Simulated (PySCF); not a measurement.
PySCF input for C₂H₃ClO₂Si, SMILES Cl[SiH]1OC=CO1, PBE/def2-TZVP. Geometry: PBE0-D3(BJ)/def2-SVP. This is a generated structure with no PubChem entry under its InChIKey; it may be hypothetical.

```python
import numpy as np
from pyscf import gto, scf, dft, lo
from pyscf.data import radii
from pyscf.prop.polarizability import rks as pol

mol = gto.M(
    atom='''
    Cl    2.01158245   -0.45050172    0.00000000
    Si    0.28927131    0.65572208   -0.00000001
    O    -0.74576727    0.20650103    1.24586748
    C    -1.82139027   -0.43094575    0.66969449
    C    -1.82139027   -0.43094576   -0.66969448
    O    -0.74576727    0.20650103   -1.24586748
    H     0.65203761    2.08254321   -0.00000001
    H    -2.55488901   -0.86839522    1.34477374
    H    -2.55488901   -0.86839523   -1.34477374
    ''',
    basis='def2-TZVP',
    charge=0,
    spin=0,
    symmetry=True,
    max_memory=1600,
    verbose=4,
)
mf = dft.RKS(mol, xc='pbe').density_fit(auxbasis='def2-universal-jkfit')
mf.grids.level = 3
mf.conv_tol = 1e-10
mf.max_cycle = 100
mf.kernel()
mf.analyze()

# [left out here: the lines that compute and print the populations, bond orders and multipoles]
```

It prints:

```
PySCF version 2.14.0

[INPUT] verbose = 4
[INPUT] num. atoms = 9
[INPUT] num. electrons = 62
[INPUT] charge = 0
[INPUT] spin (= nelec alpha-beta = 2S) = 0
[INPUT] symmetry True subgroup None
[INPUT] Mole.unit = angstrom
[INPUT] Symbol           X                Y                Z      unit          X                Y                Z       unit  Magmom
[INPUT]  1 Cl     2.011582450000  -0.450501720000   0.000000000000 AA    3.801339907482  -0.851324869445   0.000000000000 Bohr   0.0
[INPUT]  2 Si     0.289271310000   0.655722080000  -0.000000010000 AA    0.546643551594   1.239135145030  -0.000000018897 Bohr   0.0
[INPUT]  3 O     -0.745767270000   0.206501030000   1.245867480000 AA   -1.409295892965   0.390230391141   2.354348324702 Bohr   0.0
[INPUT]  4 C     -1.821390270000  -0.430945750000   0.669694490000 AA   -3.441928776248  -0.814369442045   1.265539173230 Bohr   0.0
[INPUT]  5 C     -1.821390270000  -0.430945760000  -0.669694480000 AA   -3.441928776248  -0.814369460943  -1.265539154333 Bohr   0.0
[INPUT]  6 O     -0.745767270000   0.206501030000  -1.245867480000 AA   -1.409295892965   0.390230391141  -2.354348324702 Bohr   0.0
[INPUT]  7 H      0.652037610000   2.082543210000  -0.000000010000 AA    1.232172505816   3.935436309473  -0.000000018897 Bohr   0.0
[INPUT]  8 H     -2.554889010000  -0.868395220000   1.344773740000 AA   -4.828040507561  -1.641029133681   2.541254068107 Bohr   0.0
[INPUT]  9 H     -2.554889010000  -0.868395230000  -1.344773740000 AA   -4.828040507561  -1.641029152579  -2.541254068107 Bohr   0.0

nuclear repulsion = 366.092809188883
point group symmetry = Cs
symmetry origin: [ 6.09588967e-10  1.82876716e-09 -2.74315080e-09]
symmetry axis x: [ 1.00000000e+00  1.77053605e-10 -1.58978975e-09]
symmetry axis y: [-1.77053597e-10  1.00000000e+00  5.43661370e-09]
symmetry axis z: [ 1.58978975e-09 -5.43661380e-09  1.00000000e+00]
num. orbitals of irrep A' = 123
num. orbitals of irrep A" = 93
number of shells = 82
number of NR pGTOs = 334
number of NR cGTOs = 216
basis = def2-TZVP
ecp = {}


[settings echo left out]
init E= -978.583209639227
HOMO (A') = -0.268259445770809  LUMO (A") = -0.0658203157495017  gap/eV = 5.50865
cycle= 1 E= -977.618535270409  delta_E= 0.965  |g|= 0.975  |ddm|= 2.67
HOMO (A') = -0.108524904125602  LUMO (A") = -0.0101728310004781  gap/eV = 2.67630
cycle= 2 E= -976.916185419894  delta_E= 0.702  |g|= 2.13  |ddm|= 2.34
HOMO (A') = -0.192121211937547  LUMO (A") = -0.0252269419500212  gap/eV = 4.54142
cycle= 3 E= -977.77521770265  delta_E= -0.859  |g|= 0.228  |ddm|=  1.9
HOMO (A') = -0.201405476572127  LUMO (A") = -0.0253827543706255  gap/eV = 4.78982
cycle= 4 E= -977.784542645521  delta_E= -0.00932  |g|= 0.102  |ddm|= 0.236
HOMO (A') = -0.196613658228884  LUMO (A") = -0.0298036707811803  gap/eV = 4.53913
cycle= 5 E= -977.78676033156  delta_E= -0.00222  |g|= 0.0263  |ddm|= 0.0939
HOMO (A') = -0.195881269413881  LUMO (A") = -0.0271775749700697  gap/eV = 4.59066
cycle= 6 E= -977.78693310877  delta_E= -0.000173  |g|= 0.00714  |ddm|= 0.0249
HOMO (A') = -0.196347300122071  LUMO (A") = -0.0275889818664118  gap/eV = 4.59215
cycle= 7 E= -977.786945713779  delta_E= -1.26e-05  |g|= 0.00153  |ddm|= 0.00628
HOMO (A') = -0.196198230308475  LUMO (A") = -0.0275499572997339  gap/eV = 4.58915
cycle= 8 E= -977.786946159026  delta_E= -4.45e-07  |g|= 0.000491  |ddm|= 0.00136
HOMO (A') = -0.196268500366301  LUMO (A") = -0.0275559724148601  gap/eV = 4.59090
cycle= 9 E= -977.786946214953  delta_E= -5.59e-08  |g|= 0.000133  |ddm|= 0.000541
HOMO (A') = -0.196261892356198  LUMO (A") = -0.0275610489673978  gap/eV = 4.59058
cycle= 10 E= -977.786946219922  delta_E= -4.97e-09  |g|= 2.75e-05  |ddm|= 0.000165
HOMO (A') = -0.19626205777039  LUMO (A") = -0.027558953518611  gap/eV = 4.59065
cycle= 11 E= -977.786946220086  delta_E= -1.64e-10  |g|= 1.26e-05  |ddm|= 3.8e-05
HOMO (A') = -0.19626198327115  LUMO (A") = -0.0275590689802688  gap/eV = 4.59064
cycle= 12 E= -977.786946220117  delta_E= -3.14e-11  |g|= 1.49e-06  |ddm|= 1.07e-05
HOMO (A') = -0.196261857045812  LUMO (A") = -0.0275591607827297  gap/eV = 4.59063
Extra cycle  E= -977.786946220117  delta_E= 4.55e-13  |g|= 2.31e-06  |ddm|= 3e-06
converged SCF energy = -977.786946220117
**** SCF Summaries ****
Total Energy =                        -977.786946220116874
Nuclear Repulsion Energy =             366.092809188883280
One-electron Energy =                -2076.919226778307802
Two-electron Energy =                  733.039471369307648
Two-electron Coulomb Energy =          810.888656585850185
DFT Exchange-Correlation Energy =      -77.849185216542537
HOMO-LUMO gap [eV] =                     4.590634190629541
Wave-function symmetry = A'
occupancy for each irrep:     A'   A"
                              21   10
**** MO energy ****
MO #1 (A' #1), energy= -100.667587855016 occ= 2
MO #2 (A' #2), energy= -65.4809293377398 occ= 2
MO #3 (A" #1), energy= -18.7876015392573 occ= 2
MO #4 (A' #3), energy= -18.787585662155 occ= 2
[...]
pop of  1 Si 5s           0.00050
pop of  1 Si 2px          1.99979
pop of  1 Si 2py          1.99981
pop of  1 Si 2pz          1.99979
pop of  1 Si 3px          0.56036
pop of  1 Si 3py          0.76968
pop of  1 Si 3pz          0.45917
pop of  1 Si 4px          0.01460
pop of  1 Si 4py          0.01424
pop of  1 Si 4pz          0.01325
pop of  1 Si 5px          0.00141
pop of  1 Si 5py          0.00088
pop of  1 Si 5pz          0.00235
pop of  1 Si 6px          0.00014
pop of  1 Si 6py          0.00009
pop of  1 Si 6pz          0.00020
pop of  1 Si 3dxy         0.01272
pop of  1 Si 3dyz         0.01135
pop of  1 Si 3dz^2        0.00941
pop of  1 Si 3dxz         0.01185
pop of  1 Si 3dx2-y2      0.01524
pop of  1 Si 4dxy         0.00339
pop of  1 Si 4dyz         0.00138
pop of  1 Si 4dz^2        0.00370
pop of  1 Si 4dxz         0.00450
pop of  1 Si 4dx2-y2      0.00443
pop of  1 Si 4f-3         0.00155
pop of  1 Si 4f-2         0.00039
pop of  1 Si 4f-1         0.00044
pop of  1 Si 4f+0         0.00075
pop of  1 Si 4f+1         0.00110
pop of  1 Si 4f+2         0.00088
pop of  1 Si 4f+3         0.00125
pop of  2 O 1s            1.99993
pop of  2 O 2s            1.63482
pop of  2 O 3s            0.00300
pop of  2 O 4s            0.00092
pop of  2 O 5s            0.00009
pop of  2 O 2px           1.45261
pop of  2 O 2py           1.67403
pop of  2 O 2pz           1.73543
pop of  2 O 3px           0.00378
pop of  2 O 3py           0.00343
pop of  2 O 3pz           0.00314
pop of  2 O 4px           0.00055
pop of  2 O 4py           0.00037
pop of  2 O 4pz           0.00100
pop of  2 O 3dxy          0.00111
pop of  2 O 3dyz          0.00318
pop of  2 O 3dz^2         0.00365
pop of  2 O 3dxz          0.00406
pop of  2 O 3dx2-y2       0.00067
pop of  2 O 4dxy          0.00016
pop of  2 O 4dyz          0.00035
pop of  2 O 4dz^2         0.00044
pop of  2 O 4dxz          0.00047
pop of  2 O 4dx2-y2       0.00010
pop of  2 O 4f-3          0.00022
pop of  2 O 4f-2          0.00021
pop of  2 O 4f-1          0.00003
pop of  2 O 4f+0          0.00004
pop of  2 O 4f+1          0.00007
pop of  2 O 4f+2          0.00011
pop of  2 O 4f+3          0.00018
pop of  3 C 1s            1.99985
pop of  3 C 2s            0.96871
pop of  3 C 3s            0.00461
pop of  3 C 4s            0.00077
pop of  3 C 5s            0.00014
pop of  3 C 2px           0.93272
pop of  3 C 2py           1.04385
pop of  3 C 2pz           1.02368
pop of  3 C 3px           0.00509
pop of  3 C 3py           0.00389
pop of  3 C 3pz           0.00859
pop of  3 C 4px           0.00075
pop of  3 C 4py           0.00056
pop of  3 C 4pz           0.00102
pop of  3 C 3dxy          0.00284
pop of  3 C 3dyz          0.00136
pop of  3 C 3dz^2         0.00273
pop of  3 C 3dxz          0.00161
pop of  3 C 3dx2-y2       0.00343
pop of  3 C 4dxy          0.00026
pop of  3 C 4dyz          0.00025
pop of  3 C 4dz^2         0.00020
pop of  3 C 4dxz          0.00054
pop of  3 C 4dx2-y2       0.00035
pop of  3 C 4f-3          0.00061
pop of  3 C 4f-2          0.00062
pop of  3 C 4f-1          0.00019
pop of  3 C 4f+0          0.00075
pop of  3 C 4f+1          0.00028
pop of  3 C 4f+2          0.00023
pop of  3 C 4f+3          0.00032
pop of  4 C 1s            1.99985
pop of  4 C 2s            0.96871
pop of  4 C 3s            0.00461
pop of  4 C 4s            0.00077
pop of  4 C 5s            0.00014
pop of  4 C 2px           0.93272
pop of  4 C 2py           1.04385
pop of  4 C 2pz           1.02368
pop of  4 C 3px           0.00509
pop of  4 C 3py           0.00389
pop of  4 C 3pz           0.00859
pop of  4 C 4px           0.00075
pop of  4 C 4py           0.00056
pop of  4 C 4pz           0.00102
pop of  4 C 3dxy          0.00284
pop of  4 C 3dyz          0.00136
pop of  4 C 3dz^2         0.00273
pop of  4 C 3dxz          0.00161
pop of  4 C 3dx2-y2       0.00343
pop of  4 C 4dxy          0.00026
pop of  4 C 4dyz          0.00025
pop of  4 C 4dz^2         0.00020
pop of  4 C 4dxz          0.00054
pop of  4 C 4dx2-y2       0.00035
pop of  4 C 4f-3          0.00061
pop of  4 C 4f-2          0.00062
pop of  4 C 4f-1          0.00019
pop of  4 C 4f+0          0.00075
pop of  4 C 4f+1          0.00028
pop of  4 C 4f+2          0.00023
pop of  4 C 4f+3          0.00032
pop of  5 O 1s            1.99993
pop of  5 O 2s            1.63482
pop of  5 O 3s            0.00300
pop of  5 O 4s            0.00092
pop of  5 O 5s            0.00009
pop of  5 O 2px           1.45261
pop of  5 O 2py           1.67403
pop of  5 O 2pz           1.73543
pop of  5 O 3px           0.00378
pop of  5 O 3py           0.00343
pop of  5 O 3pz           0.00314
pop of  5 O 4px           0.00055
pop of  5 O 4py           0.00037
pop of  5 O 4pz           0.00100
pop of  5 O 3dxy          0.00111
pop of  5 O 3dyz          0.00318
pop of  5 O 3dz^2         0.00365
pop of  5 O 3dxz          0.00406
pop of  5 O 3dx2-y2       0.00067
pop of  5 O 4dxy          0.00016
pop of  5 O 4dyz          0.00035
pop of  5 O 4dz^2         0.00044
pop of  5 O 4dxz          0.00047
pop of  5 O 4dx2-y2       0.00010
pop of  5 O 4f-3          0.00022
pop of  5 O 4f-2          0.00021
pop of  5 O 4f-1          0.00003
pop of  5 O 4f+0          0.00004
pop of  5 O 4f+1          0.00007
pop of  5 O 4f+2          0.00011
pop of  5 O 4f+3          0.00018
pop of  6 H 1s            1.07382
pop of  6 H 2s            0.00579
pop of  6 H 3s            0.00141
pop of  6 H 2px           0.00060
pop of  6 H 2py           0.00462
pop of  6 H 2pz           0.00020
pop of  7 H 1s            0.84549
pop of  7 H 2s            0.00606
pop of  7 H 3s            0.00323
pop of  7 H 2px           0.00050
pop of  7 H 2py           0.00041
pop of  7 H 2pz           0.00043
pop of  8 H 1s            0.84549
pop of  8 H 2s            0.00606
pop of  8 H 3s            0.00323
pop of  8 H 2px           0.00050
pop of  8 H 2py           0.00041
pop of  8 H 2pz           0.00043
 [note: PySCF takes these on meta-Lowdin orbitals]
 ** Mulliken atomic charges  **
charge of    0Cl =     -0.26304
charge of    1Si =      1.13960
charge of    2O =     -0.52814
charge of    3C =     -0.01080
charge of    4C =     -0.01080
charge of    5O =     -0.52814
charge of    6H =     -0.08643
charge of    7H =      0.14387
charge of    8H =      0.14387
Dipole moment(X, Y, Z, Debye): -0.88366,  0.28262, -0.00000
Mulliken charges [-0.186   0.567  -0.2857 -0.0292 -0.0292 -0.2857 -0.0041  0.1265  0.1265] spin [0. 0. 0. 0. 0. 0. 0. 0. 0.]
lowdin charges [ 0.2717 -0.188   0.1485 -0.3122 -0.3122  0.1485 -0.0276  0.1357  0.1357] spin [0. 0. 0. 0. 0. 0. 0. 0. 0.]
meta_lowdin charges [-0.263   1.1396 -0.5281 -0.0108 -0.0108 -0.5281 -0.0864  0.1439  0.1439] spin [0. 0. 0. 0. 0. 0. 0. 0. 0.]
IAO charges [-0.2896  1.2617 -0.5623 -0.0382 -0.0382 -0.5623 -0.1208  0.1748  0.1748] spin [0. 0. 0. 0. 0. 0. 0. 0. 0.]
bond order Cl1-Si2: Mayer 1.227, Wiberg (Lowdin) 1.900
bond order Si2-O3: Mayer 1.142, Wiberg (Lowdin) 1.420
bond order Si2-C4: Mayer 0.050, Wiberg (Lowdin) 0.263
bond order O3-C4: Mayer 1.042, Wiberg (Lowdin) 1.553
bond order Si2-C5: Mayer 0.050, Wiberg (Lowdin) 0.263
bond order O3-C5: Mayer 0.052, Wiberg (Lowdin) 0.234
bond order C4-C5: Mayer 1.798, Wiberg (Lowdin) 2.023
bond order Si2-O6: Mayer 1.142, Wiberg (Lowdin) 1.420
bond order C4-O6: Mayer 0.052, Wiberg (Lowdin) 0.234
bond order C5-O6: Mayer 1.042, Wiberg (Lowdin) 1.553
bond order Si2-H7: Mayer 0.922, Wiberg (Lowdin) 0.918
bond order C4-H8: Mayer 0.951, Wiberg (Lowdin) 0.867
bond order C5-H8: Mayer -0.004, Wiberg (Lowdin) 0.106
bond order C4-H9: Mayer -0.004, Wiberg (Lowdin) 0.106
bond order C5-H9: Mayer 0.951, Wiberg (Lowdin) 0.867
dipole / D [-0.8837  0.2826 -0.    ] traceless quadrupole (Buckingham) / D A [[ 3.0894  4.6027  0.    ]
 [ 4.6027  0.6349  0.    ]
 [ 0.      0.     -3.7243]]
ESP charges [-0.0798  0.3192 -0.1814 -0.1309 -0.1309 -0.1814  0.0366  0.1744  0.1744]
Isotropic polarizability 61.2538674872
Polarizability anisotropy 18.7743065234
```

The calculation finished and met its thresholds.

Cost: roughly 80 core-seconds.
